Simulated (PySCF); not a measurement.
B3LYP has the VWN-RPA correlation part, as in Gaussian. 

Z-matrix (Å, degrees):
```
C
N 1 1.2663
H 2 1.0207 1 112.00
H 1 1.0943 2 126.01 3 0.00
C 1 1.4937 4 115.67 2 -180.00
O 5 1.2044 1 122.69 4 0.01
H 5 1.1061 6 122.99 1 -180.00
```
Charge 0, spin multiplicity 1.

### Question
Give the HOMO, dipole moment and HOMO–LUMO gap at the level B3LYP-D3(BJ)/def2-TZVP run with PySCF 2.14.0.

### Answer

- HOMO: -7.62 eV
- dipole moment: 2.35 D
- HOMO–LUMO gap: 4.92 eV
